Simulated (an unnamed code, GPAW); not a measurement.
# How MnH2S2 (model structure) absorbs and reflects light

Aim: the dielectric function of MnH2S2 (model structure), and the optical constants that follow from it. The structure is a model built here, which may or may not match a known phase. It was built so: All O replaced by S in the Cm structure of MnH2O2. The cell is first relaxed with the unnamed code.

Calculated with GPAW 26.7.0; DFT, LDA, plane-wave PAW (GPAW data sets), scalar-relativistic, RPA, optical limit.

## (1) The structure

It takes space group Cm (No. 8, monoclinic). The conventional cell has a = 6.951 Å, b = 4.016 Å, c = 5.602 Å, α = 90.00°, β = 90.11°, γ = 90.00°. Nearest to Mn lie 6 S at 2.65 to 2.66 Å. S has 1 H at 1.17 Å and 3 Mn at 2.65 to 2.66 Å nearest. Nearest to S lie 1 H at 1.17 Å and 3 Mn at 2.65 to 2.66 Å. Nearest to H lie 1 S at 1.17 Å. Nearest to H lie 1 S at 1.17 Å. All O replaced by S in the Cm structure of MnH2O2. Farther neighbours and most contacts between anions are not listed.

## (2) Relaxation

The structure was built or cut out here, so it is relaxed before any spectrum is computed.

This step: DFT, LDA, plane-wave PAW, default files, scalar-relativistic, relaxation (unnamed code).

File input.yaml:

```yaml
crystal:
  lattice:
    - [3.47570078, -2.00823462, 0.0]
    - [3.47570078, 2.00823462, 0.0]
    - [-0.01049481, 0.0, 5.60180196]
  atoms:
    - { symbol: Mn, position: [0.91289782, 0.91289782, 0.02225726], spin: 4.0 }
    - { symbol: S, position: [0.2454061, 0.2454061, 0.79023397] }
    - { symbol: S, position: [0.57925873, 0.57925873, 0.25387189] }
    - { symbol: H, position: [0.24433749, 0.24433749, 0.58113254] }
    - { symbol: H, position: [0.57868567, 0.57868567, 0.46290034] }
magnetization:
  spin_polarized: true
kpoints:
  mp_grid: { grid: [7, 7, 4] }
scf:
  occupations: { method: fermi_dirac, width: 0.05 }
hamiltonian:
  xc: lda
output:
  forces: true
  stress: true
  write_density: true
  write_potential: true
  elf: true
  volumetric_format: npy
relax:
  f_tol: 0.02
  max_steps: 50
  cell: {}
```

On the command line:

```bash
$ dft run input.yaml --threads 1 --pin off --max-ram 4096MiB --backend cpu --events-out ev --progress --plain --runs-dir out
```

Numbers of over 12 decimals in the logs are rounded to 6 here.

What it wrote:

```text
Engine: dft, x86_64-unknown-linux-gnu
Pseudopotentials: kind: paw
Pseudopotential: Mn, paw, valence charge 15, recommended cutoff 420 eV (normal), Mn.paw
Pseudopotential: S, paw, valence charge 6, recommended cutoff 420 eV (normal), S.paw
Pseudopotential: H, paw, valence charge 1, recommended cutoff 420 eV (normal), H.paw
Functional definition: SPW92
  exchange = slater_x
  correlation = pw_c
Crystal: 5 atoms, lattice volume = 78.201 Å³
Basis set: ecut = 420 eV, 1531 PW (Γ)
Bands: 22, of which v1, the nominal top of the filled ones, is band 15 counted from 1 (14 counted from 0)
Symmetry: 2 space group operations
Space group: Cm (ITA 8), of the structure as read, at distance tolerance 4.3e-5 Å
Magnetic group: BNS 8.32 (UNI 39), of the structure as read, at distance tolerance 4.3e-5 Å
k-points: 60 of 196 (time reversal used)
Non-local potential: Mn, projectors of the file, l = 0: 3, l = 1: 2, l = 2: 3, l = 3: 1
Non-local potential: S, projectors of the file, l = 0: 2, l = 1: 2, l = 2: 2
Non-local potential: H, projectors of the file, l = 0: 2, l = 1: 1
PAW form: soft (Blöchl's): semilocal exchange-correlation on the pseudo side does not see the compensation charge
PAW frozen core: Mn, regenerated for the run's functional, and the local potential with it (the file was generated under x = pbe(κ = 0.804, μ = 0.219515), c = pbe(β = 0.066725))
PAW frozen core: S, regenerated for the run's functional, and the local potential with it (the file was generated under x = pbe(κ = 0.804, μ = 0.219515), c = pbe(β = 0.066725))
PAW one-centre angular grid: Mn, 590 points (default); XC on 64 Gauss nodes
PAW one-centre angular grid: S, 110 points (default); XC on 64 Gauss nodes
PAW one-centre angular grid: H, 110 points (default); XC on 64 Gauss nodes
Initial density: superposition of atomic densities (chi_scale 0.1, normalization cell, long waves kept (reshape's long-wave potential 0.04 eV rms))
Starting moments: Σ|m| = 4 μB on 1 of 5 sites
Initial wavefunctions: pseudopotential atomic-orbital guess
Functional: x = slater, c = lda
SCF iter   1: F=—  HF=-5610.619119 eV  |F-HF|=—  |Δ(HF+E_count)|=         —  Δρ=5.62e-2 (↑5.62e-2 ↓3.28e-2)  dr2=2.58e0  dr2_m=7.66e-1  M=4.883 μB ∫|m|=4.883 μB  β_m=0.30  ethr=3.10e-3  ⟨swp⟩=6.2  Hψ=13274  notcnv=0
Mixer restart at iter 1: flushing history
preconditioner: auto → Kerker (q_TF=auto, 2.313 Å⁻¹)  [metal: Δε(μ)=0.033 eV  Ē_g=9.546 eV  σ=0.050 eV  W_gap=0.16  n_scr=22 (ndim 8)  ℏωp=19.2 eV  f_vac=0.008  D(μ)=1.43/eV (n_scr^D=8)]
spin=Collinear: Kerker preconditioning applied to the charge; magnetization (m = ρ↑ − ρ↓) channel mixes plain (no charge-response kernel on spin).
SCF iter   2: F=—  HF=-5610.674537 eV  |F-HF|=—  |Δ(HF+E_count)|=   5.54e-2  Δρ=3.66e-2 (↑3.66e-2 ↓2.60e-2)  dr2=1.34e0  dr2_m=3.65e-1  M=4.949 μB ∫|m|=4.949 μB  β_m=0.60  ethr=3.10e-3  ⟨swp⟩=2.5  Hψ=4762  notcnv=0  defer=157
SCF iter   3: F=—  HF=-5610.660707 eV  |F-HF|=—  |Δ(HF+E_count)|=   1.38e-2  Δρ=8.17e-3 (↑8.17e-3 ↓4.31e-3)  dr2=2.46e-1  dr2_m=7.04e-3  M=4.998 μB ∫|m|=4.998 μB  β_m=0.59  ethr=3.10e-3  ⟨swp⟩=2.1  Hψ=4605  notcnv=0  defer=157
SCF iter   4: F=—  HF=-5610.599478 eV  |F-HF|=—  |Δ(HF+E_count)|=         —  Δρ=3.45e-3 (↑3.45e-3 ↓2.73e-3)  dr2=6.29e-2  dr2_m=1.53e-3  M=4.999 μB ∫|m|=4.999 μB  β_m=0.59  ethr=8.50e-4  ⟨swp⟩=2.1  Hψ=3956  notcnv=0  defer=157
Mixer restart at iter 4: flushing history
SCF iter   5: F=—  HF=-5610.601917 eV  |F-HF|=—  |Δ(HF+E_count)|=   2.44e-3  Δρ=1.73e-3 (↑1.65e-3 ↓1.73e-3)  dr2=3.23e-2  dr2_m=1.18e-4  M=4.999 μB ∫|m|=4.999 μB  β_m=0.80  ethr=2.17e-4  ⟨swp⟩=1.9  Hψ=3558  notcnv=0  defer=157
SCF iter   6: F=—  HF=-5610.601754 eV  |F-HF|=—  |Δ(HF+E_count)|=   1.63e-4  Δρ=1.62e-3 (↑1.62e-3 ↓9.47e-4)  dr2=4.82e-3  dr2_m=1.14e-4  M=4.999 μB ∫|m|=4.999 μB  β_m=0.70  ethr=1.11e-4  ⟨swp⟩=2.5  Hψ=4146  notcnv=0  defer=157
SCF iter   7: F=—  HF=-5610.600249 eV  |F-HF|=—  |Δ(HF+E_count)|=   1.50e-3  Δρ=7.12e-4 (↑7.12e-4 ↓3.40e-4)  dr2=6.32e-4  dr2_m=9.55e-5  M=4.999 μB ∫|m|=4.999 μB  β_m=0.84  ethr=1.66e-5  ⟨swp⟩=2.0  Hψ=5004  notcnv=0  defer=157
SCF iter   8: F=—  HF=-5610.600379 eV  |F-HF|=—  |Δ(HF+E_count)|=   1.30e-4  Δρ=1.39e-4 (↑1.39e-4 ↓1.06e-4)  dr2=7.61e-5  dr2_m=5.04e-7  M=4.999 μB ∫|m|=4.999 μB  β_m=0.92  ethr=2.18e-6  ⟨swp⟩=2.4  Hψ=3809  notcnv=0  defer=157
SCF iter   9: F=—  HF=-5610.600394 eV  |F-HF|=—  |Δ(HF+E_count)|=   1.47e-5  Δρ=5.63e-5 (↑5.63e-5 ↓5.02e-5)  dr2=1.28e-5  dr2_m=5.83e-8  M=4.999 μB ∫|m|=4.999 μB  β_m=0.96  ethr=2.63e-7  ⟨swp⟩=2.3  Hψ=3787  notcnv=0  defer=157
SCF iter  10: F=—  HF=-5610.600393 eV  |F-HF|=—  |Δ(HF+E_count)|=   8.77e-7  Δρ=1.20e-5 (↑1.07e-5 ↓1.20e-5)  dr2=6.71e-7  dr2_m=1.55e-8  M=4.999 μB ∫|m|=4.999 μB  β_m=0.98  ethr=4.42e-8  ⟨swp⟩=1.6  Hψ=3230  notcnv=0  defer=157
SCF iter  11: F=—  HF=-5610.600393 eV  |F-HF|=—  |Δ(HF+E_count)|=   2.98e-7  Δρ=7.38e-6 (↑3.38e-6 ↓7.38e-6)  dr2=1.23e-7  dr2_m=4.09e-9  M=4.999 μB ∫|m|=4.999 μB  β_m=0.99  ethr=2.32e-9  ⟨swp⟩=2.2  Hψ=3479  notcnv=0  defer=157
SCF iter  12: F=—  HF=-5610.600393 eV  |F-HF|=—  |Δ(HF+E_count)|=   3.32e-9  Δρ=2.12e-6 (↑1.99e-6 ↓2.12e-6)  dr2=1.07e-8  dr2_m=1.28e-10  M=4.999 μB ∫|m|=4.999 μB  β_m=0.99  ethr=4.24e-10  ⟨swp⟩=2.1  Hψ=3701  notcnv=0  defer=157
SCF iter  13: F=-5610.600393 eV  HF=-5610.600393 eV  |F-HF|=8.00e-10  |Δ(HF+E_count)|=   5.31e-9  Δρ=8.85e-7 (↑3.38e-7 ↓8.85e-7)  dr2=1.41e-9  dr2_m=7.95e-11  M=4.999 μB ∫|m|=4.999 μB  ethr=3.70e-11  ⟨swp⟩=5.1  Hψ=13366  notcnv=0
SCF 1 converged in 13 iterations: F = -5610.600393 eV  dr2 = 1.41e-9
  greatest PAW one-centre occupation: 1.004 electrons in one spin orbital (limit 2), on the Mn atom at site 0 (counted from 0), in its partial waves of l = 1
relax step   1: F+E_penalty+E_count = -5610.60039325 eV  Δ(F+E_penalty+E_count) = +0.000e0 eV  max|allowed force component| = 8.363e0 eV/Å  Δτ_max = 0.0000 Å  P = +6.140 GPa  Ω = 78.201 Å³  (13 SCF iters, dr2 threshold 1.00e-7 eV, accepted)
Crystal: 5 atoms, lattice volume = 72.457 Å³
Basis set: ecut = 420 eV, 1447 PW (Γ)
Initial density: handed on by an earlier stage of this run
Starting moments: Σ|m| = 4 μB on 1 of 5 sites; this step starts from the density that it was given
Initial wavefunctions: those handed on with the density
iter 1 solved again at ethr=1.13e-3 eV; its pass at ethr=3.10e-3 eV (dr2=3.27e-1 eV) is discarded
SCF iter   1: F=—  HF=-5611.704930 eV  |F-HF|=—  |Δ(HF+E_count)|=         —  Δρ=1.42e-2 (↑1.38e-2 ↓1.42e-2)  dr2=3.37e-1  dr2_m=4.07e-2  M=4.815 μB ∫|m|=4.815 μB  β_m=0.30  ethr=1.13e-3  ⟨swp⟩=1.0  Hψ=15849  notcnv=0
[...]
relax step   6: F+E_penalty+E_count = -5612.09800690 eV  Δ(F+E_penalty+E_count) = -1.504e-3 eV  max|allowed force component| = 2.425e-2 eV/Å  Δτ_max = 0.0188 Å  P = +0.028 GPa  Ω = 66.843 Å³  energy of the carried Pulay correction = +6.297e-3 eV  (7 SCF iters, dr2 threshold 5.00e-7 eV, accepted)
relax step   7: F+E_penalty+E_count = -5612.09826833 eV  Δ(F+E_penalty+E_count) = -2.614e-4 eV  max|allowed force component| = 5.324e-3 eV/Å  Δτ_max = 0.0120 Å  P = +0.055 GPa  Ω = 66.781 Å³  energy of the carried Pulay correction = +6.334e-3 eV  (7 SCF iters, dr2 threshold 3.68e-8 eV, accepted)
relax step   8: F+E_penalty+E_count = -5612.09827515 eV  Δ(F+E_penalty+E_count) = -6.820e-6 eV  max|allowed force component| = 7.071e-3 eV/Å  Δτ_max = 0.0118 Å  P = +0.029 GPa  Ω = 66.838 Å³  energy of the carried Pulay correction = +6.300e-3 eV  (8 SCF iters, dr2 threshold 1.21e-8 eV, accepted)
relax step   9: F+E_penalty+E_count = -5612.09833141 eV  Δ(F+E_penalty+E_count) = -5.626e-5 eV  max|allowed force component| = 1.946e-3 eV/Å  Δτ_max = 0.0120 Å  P = +0.001 GPa  Ω = 66.901 Å³  energy of the carried Pulay correction = +6.262e-3 eV  (8 SCF iters, dr2 threshold 1.79e-8 eV, accepted)
relax step  10: F+E_penalty+E_count = -5612.09484183 eV  Δ(F+E_penalty+E_count) = +3.490e-3 eV  max|allowed force component| = 1.938e-3 eV/Å  Δτ_max = 0.0000 Å  P = -0.050 GPa  Ω = 66.901 Å³  stress off target by 6.34e-2 GPa  SCF on the basis re-selected at this cell (its energy is not comparable with the rows above)  (10 SCF iters)
relax step  11: F+E_penalty+E_count = -5612.09495422 eV  Δ(F+E_penalty+E_count) = -1.124e-4 eV  max|allowed force component| = 2.217e-3 eV/Å  Δτ_max = 0.0042 Å  P = -0.002 GPa  Ω = 66.738 Å³  energy of the carried Pulay correction = +7.504e-5 eV  (8 SCF iters, dr2 threshold 1.01e-8 eV, accepted)
iter 1 solved again at ethr=1.89e-7 eV; its pass at ethr=3.10e-3 eV (dr2=5.47e-5 eV) is discarded
SCF iter   1: F=—  HF=-5612.094886 eV  |F-HF|=—  |Δ(HF+E_count)|=         —  Δρ=2.84e-6 (↑2.48e-6 ↓2.84e-6)  dr2=4.57e-9  dr2_m=5.37e-10  M=4.583 μB ∫|m|=4.583 μB  β_m=0.65  ethr=1.89e-7  ⟨swp⟩=3.4  Hψ=20024  notcnv=0
eigensolver tolerance schedule: the retry pair's looser diagonalisation over-reported the residual by 11949.92 of it (diagonalisation noise at 2.66 of the residual, at the tolerance the schedule requests for it); recorded, not acted on — ethr = c·dr2/N_el stays at c = 1.0e-1
preconditioner: auto → none  [metal: Δε(μ)=0.032 eV  Ē_g=9.759 eV  σ=0.050 eV  W_gap=0.16  n_scr=8 (ndim 8)  ℏωp=20.8 eV  f_vac=0.019  D(μ)=1.86/eV (n_scr^D=8)]
SCF iter   2: F=—  HF=-5612.094884 eV  |F-HF|=—  |Δ(HF+E_count)|=   1.70e-6  Δρ=1.96e-6 (↑1.96e-6 ↓8.78e-7)  dr2=4.41e-9  dr2_m=4.48e-10  M=4.583 μB ∫|m|=4.583 μB  β_m=0.42  ethr=1.58e-11  ⟨swp⟩=3.0  Hψ=5313  notcnv=0
SCF iter   3: F=—  HF=-5612.094884 eV  |F-HF|=—  |Δ(HF+E_count)|=  4.56e-10  Δρ=8.56e-7 (↑8.56e-7 ↓8.15e-7)  dr2=2.75e-10  dr2_m=6.38e-11  M=4.583 μB ∫|m|=4.583 μB  β_m=0.46  ethr=1.52e-11  ⟨swp⟩=2.6  Hψ=4147  notcnv=0
SCF iter   4: F=—  HF=-5612.094884 eV  |F-HF|=—  |Δ(HF+E_count)|=  7.65e-10  Δρ=3.37e-7 (↑3.37e-7 ↓3.18e-7)  dr2=2.97e-11  dr2_m=3.22e-11  M=4.583 μB ∫|m|=4.583 μB  β_m=0.60  ethr=1.00e-12  ⟨swp⟩=2.3  Hψ=3772  notcnv=0
SCF iter   5: F=—  HF=-5612.094884 eV  |F-HF|=—  |Δ(HF+E_count)|=  2.88e-10  Δρ=2.71e-7 (↑2.14e-7 ↓2.71e-7)  dr2=3.21e-11  dr2_m=2.94e-11  M=4.583 μB ∫|m|=4.583 μB  β_m=0.80  ethr=1.00e-12  ⟨swp⟩=1.3  Hψ=2693  notcnv=0
SCF iter   6: F=—  HF=-5612.094884 eV  |F-HF|=—  |Δ(HF+E_count)|=  1.78e-10  Δρ=2.22e-7 (↑2.17e-7 ↓2.22e-7)  dr2=5.07e-11  dr2_m=2.50e-11  M=4.583 μB ∫|m|=4.583 μB  β_m=0.72  ethr=1.00e-12  ⟨swp⟩=2.2  Hψ=3520  notcnv=0
SCF iter   7: F=-5612.094884 eV  HF=-5612.094884 eV  |F-HF|=4.00e-11  |Δ(HF+E_count)|=  1.82e-12  Δρ=1.75e-7 (↑5.64e-8 ↓1.75e-7)  dr2=4.45e-11  dr2_m=4.98e-12  M=4.583 μB ∫|m|=4.583 μB  ethr=1.00e-12  ⟨swp⟩=4.9  Hψ=11028  notcnv=0
SCF 12 converged in 7 iterations: F = -5612.094884 eV  dr2 = 4.45e-11
relax step  12: F+E_penalty+E_count = -5612.09488442 eV  Δ(F+E_penalty+E_count) = +6.981e-5 eV  max|allowed force component| = 2.269e-3 eV/Å  Δτ_max = 0.0000 Å  P = -0.003 GPa  Ω = 66.738 Å³  stress off target by 3.90e-3 GPa  SCF on the basis re-selected at this cell (its energy is not comparable with the rows above)  (7 SCF iters)
basis re-selected at this cell: Δ(F+E_penalty+E_count) = +6.981e-5 eV, ΔP = -0.000 GPa vs the last step (what re-selecting the basis moved, of the pressure what is left beyond the Pulay correction that the steps carried, after the strain that the cell walked since its last selection, with what the two solves' SCF thresholds leave and, on support functions, any second-order correction that the steps lacked; it is no m [...]
SCF converged after 7 iterations
Magnetization: 4.5828 μB (16.7914 up, 12.2086 down)
Absolute magnetization: 4.5828 μB (∫|ρ↑−ρ↓|, with the PAW one-centre terms)
Spin contamination: 0.0385 ħ² per cell (⟨S²⟩ above its minimum at these occupations)
Per-site moments (μB) at R_I (Å): [(3.887816, 1.023805), (0.026679, 0.566056), (0.026679, 0.566057), (0.012717, 0.566056), (0.012717, 0.566057)]
Free energy (F): -5612.094884 eV
Harris-Foulkes:  -5612.094884 eV  (|F-HF|=4.00e-11)
Internal energy: -5612.079216 eV  (E = F + TS)
E sigma→0 (E₀):  -5612.087050 eV
Entropy (-TS):   -0.015669 eV (-3.134 meV/atom)
Fermi energy:    7.252065 eV
--- Per-component energies (eV) ---
  E_band       = -360.572549
  E_kinetic    = 543.016131
  E_local      = -3253.956566  (includes V_loc(G=0)·N_el)
  E_nonlocal   = 316.828296
  E_hartree    = 1346.659037
  E_xc         = -320.839922
  E_vxc        = -340.923081  (∫ρ·V_xc dr)
  E_paw        = -2386.452276  (= ΣΔE_a)
  E_vpaw       = -318.852832  (= ΣTr[D̂ρ^β])
  E_aug_tail   = -0.002165  (compensation charges beyond the density's cutoff)
  E_ewald      = -1858.022099
  E_core_change = 0.690348  (= ΣΔE_core)
  E_smearing   = -0.015669  (= −TS)
  E_closure    = 0.000000  (closes the sum)
  Σ components = -5612.094884   (vs F -5612.094884, Δ=0.00e0)
--- Forces (eV/Å), atoms counted from 1 ---
  atom   1  Mn     0.00029358     0.00000000     0.00000479
  atom   2  S      0.00018059     0.00000000     0.00226821
  atom   3  S      0.00016574     0.00000000    -0.00221842
  atom   4  H     -0.00029930     0.00000000    -0.00092073
  atom   5  H     -0.00034178     0.00000000     0.00086242
  max |Σ_I F_I| component: 3.73e-6 eV/Å
--- Stress (GPa, compression-positive) ---
       -0.003363       0.000000       0.000235
        0.000000      -0.001034       0.000000
        0.000235       0.000000      -0.003803
  P = ⅓ Tr σ = -0.0027 GPa (-0.027 kbar)
--- Band table (eV; the first three rows and the last of 120) ---
  k-point 0 ↑: bands = [... 11 lower, 4.4061, 4.5769, 5.3420, 5.3424, 7.2119, 7.2120, 8.5370, 9.5802, ... 3 higher]
  k-point 1 ↑: bands = [... 11 lower, 4.3994, 4.5472, 5.2269, 5.2272, 7.3661, 7.3662, 8.8535, 10.6107, ... 3 higher]
  k-point 2 ↑: bands = [... 11 lower, 4.3934, 4.5195, 5.1211, 5.1214, 7.5135, 7.5137, 10.0117, 10.2472, ... 3 higher]
  k-point 59 ↓: bands = [... 11 lower, 3.8243, 7.3895, 8.1138, 8.1420, 9.2551, 9.4811, 10.3389, 10.8988, ... 3 higher]
--- Relaxed structure (10 steps of the walk, 10 accepted, 2 SCFs on fresh bases) ---
  F+E_penalty+E_count = -5612.09488442 eV   max|allowed force component| = 2.269e-3 eV/Å   (the final SCF, on the basis selected at the relaxed cell)
  cell:  # Å, volume = 66.7382 Å³
    - [3.251841, -1.877324, 0.00297174]
    - [3.251841, 1.877324, 0.00297174]
    - [-0.00502931, 0, 5.466076]
  atoms:
    - { symbol: Mn, position: [0.911926, 0.911926, 0.022079] }
    - { symbol: S, position: [0.245288, 0.245288, 0.800917] }
    - { symbol: S, position: [0.578632, 0.578632, 0.243241] }
    - { symbol: H, position: [0.245710, 0.245710, 0.549868] }
    - { symbol: H, position: [0.579030, 0.579030, 0.494290] }
```

Elapsed: 2.2 min, on 1 thread of Intel Xeon Platinum 8559C (Emerald Rapids), shared host; peak memory 0.57 GiB.

The steps of the relaxation:

```csv
step,energy less that of the first step (eV),largest force component (eV/Å),pressure (GPa),volume (Å³)
1,0.0000,8.3627,6.14,78.20
2,-1.0574,3.1549,6.43,72.46
3,-1.4320,1.2247,1.92,68.95
4,-1.4919,0.2085,0.00,68.44
5,-1.4961,0.0912,-0.08,67.46
6,-1.4976,0.0243,0.03,66.84
7,-1.4979,0.0053,0.05,66.78
8,-1.4979,0.0071,0.03,66.84
9,-1.4979,0.0019,0.00,66.90
10*,-1.4944,0.0019,-0.05,66.90
11,-1.4946,0.0022,0.00,66.74
12*,-1.4945,0.0023,0.00,66.74
```

Relaxation steps marked * repeat the geometry before them on a plane-wave basis chosen anew for their cell, so energy and pressure can jump there.

The run keeps the 2 symmetry operations that it works with, so distortions that break them were not tested.

```csv
cell as run,before,after,change
a (Å),4.014,3.755,-6.5 %
b (Å),4.014,3.755,-6.5 %
c (Å),5.602,5.466,-2.4 %
α (°),90.09,90.00,-0.1 %
β (°),90.09,90.00,-0.1 %
γ (°),60.04,60.00,-0.1 %
volume (Å³/atom),15.64,13.35,-14.7 %
```

The atoms that moved most (Å, as changes of fractional coordinates times the final cell):

```csv
atom,dx,dy,dz,length
H5,0.002,0.000,0.172,0.172
H4,0.009,0.000,-0.171,0.171
S2,-0.001,0.000,0.058,0.058
S3,-0.004,0.000,-0.058,0.058
Mn1,-0.006,0.000,-0.001,0.006
```

Final coordinates:

```xyz
5
Lattice="3.2518 -1.8773 0.0030 3.2518 1.8773 0.0030 -0.0050 0.0000 5.4661" Properties=species:S:1:pos:R:3 pbc="T T T"
Mn    5.9308    0.0000    0.1261
S     1.5912    0.0000    4.3793
S     3.7620    0.0000    1.3330
H     1.5953    0.0000    3.0071
H     3.7633    0.0000    2.7053
```

The relaxation ends with a largest force component of 0.0023 eV/Å and a pressure of 0.00 GPa.

(Part 1 of 3 ends here.)

[Machine, clock and banner lines and Python warnings are left out of the logs.]

[Logs are printed without paths, hosts, clocks, repeated set-up lines and the standing remarks that a program may print on its own settings, such as how far it seeks lower states.]

[Hosts, paths, dates, database ids (printed as entryN), source tags and the programs' standing remarks are cut or masked in the printed files.]
